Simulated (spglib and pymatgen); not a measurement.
```cif
data_K3O24P6Sb3
_chemical_formula_sum 'K3 Sb3 P6 O24'
_space_group_name_H-M_alt 'R-3 :H'
_space_group_IT_number 148
_space_group_name_Hall '-R 3'
_cell_length_a 4.85399
_cell_length_b 4.85399
_cell_length_c 25.84660
_cell_angle_alpha 90.000
_cell_angle_beta 90.000
_cell_angle_gamma 120.000
loop_
_atom_site_label
_atom_site_type_symbol
_atom_site_symmetry_multiplicity
_atom_site_Wyckoff_symbol
_atom_site_fract_x
_atom_site_fract_y
_atom_site_fract_z
_atom_site_occupancy
K1 K 3 b 0.00000 0.00000 0.50000 1
Sb1 Sb 3 a 0.00000 0.00000 0.00000 1
P1 P 6 c 0.00000 0.00000 0.26483 1
O1 O 6 c 0.00000 0.00000 0.20717 1
O2 O 18 f 0.31619 0.03038 0.28730 1
```

Task: Compute the powder pattern for Cu Kα radiation (λ = 1.54184 Å).

Result: Simulated powder pattern, Cu Kα, λ = 1.54184 Å (kinematic, ideal powder, no thermal factors, no anomalous dispersion; the 30 strongest lines at most, above 1 %, up to 2θ = 90°):

```csv
2θ (°),d (Å),I/Imax (%),hkl
10.27,8.616,82,(0003)
20.62,4.308,7.0,(0006)
21.42,4.149,18,(1 0 -1 1)
22.24,3.998,7.7,(0 1 -1 2)
25.28,3.524,100,(1 0 -1 4)
27.35,3.261,6.2,(0 1 -1 5)
32.27,2.774,7.8,(1 0 -1 7)
35.03,2.562,20,(0 1 -1 8)
37.04,2.427,24,(1 1 -2 0)
38.54,2.336,5.6,(1 1 -2 3)+(2 -1 -1 3)
40.99,2.202,10,(1 0 -1 10)
42.76,2.114,15,(1 1 -2 6)+(2 -1 -1 6)
44.16,2.051,5.4,(0 1 -1 11)
45.37,1.999,13,(0 2 -2 4)
46.65,1.947,3.6,(2 0 -2 5)
49.15,1.854,5.0,(1 1 -2 9)+(2 -1 -1 9)
51.90,1.762,9.3,(2 0 -2 8)
54.27,1.690,5.6,(0 1 -1 14)
56.43,1.631,3.6,(0 2 -2 10)
57.18,1.611,12,(2 -1 -1 12)+(1 1 -2 12)
59.96,1.543,14,(3 -1 -2 4)+(2 1 -3 4)
65.46,1.426,7.2,(3 -2 -1 8)+(1 2 -3 8)
66.55,1.405,6.7,(2 -1 -1 15)+(1 1 -2 15)
66.76,1.401,8.9,(3 0 -3 0)
67.75,1.383,2.8,(0 3 -3 3)+(3 0 -3 3)
69.44,1.354,3.5,(2 1 -3 10)+(3 -1 -2 10)
77.19,1.236,3.0,(2 -1 -1 18)+(1 1 -2 18)
78.88,1.213,2.8,(2 2 -4 0)
79.61,1.204,2.9,(3 -2 -1 14)+(1 2 -3 14)
84.43,1.147,6.1,(4 -3 -1 4)+(1 3 -4 4)
```

Structure: Materials Project mp-554155, relaxed with DFT. Analysis: spglib and pymatgen, 0.01 Å.
